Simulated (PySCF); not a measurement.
Gas-phase reaction: 2 B(CH3)3 + C6H6 = 2 B + 6 C2H4

Method: PySCF energies plus ideal-gas RRHO corrections (1 bar). † marks an energy on the PBE0/def2-TZVP geometry and frequencies; other levels use their own. Open shells (unrestricted): B (multiplicity 2); the rest are closed-shell singlets. Spin-orbit splitting is ignored; it lowers the true energy and changes the entropy of B. B3LYP is the form with VWN-RPA correlation.

PBE/def2-SVP gives ΔH°(298 K) = 1761 kJ.

Q: What do PBE/def2-TZVP†, B3LYP/def2-TZVP†, PBE0/def2-SVP† give?

A: PBE/def2-TZVP†: 1689 kJ; B3LYP/def2-TZVP†: 1570 kJ; PBE0/def2-SVP†: 1790 kJ. For scale, ΔH°(298 K) is 1761 kJ at this level, 1659 kJ at ωB97M-V/def2-TZVP†, and runs from 1347 to 1972 kJ over the 17 levels computed († marks an energy on the PBE0/def2-TZVP geometry).
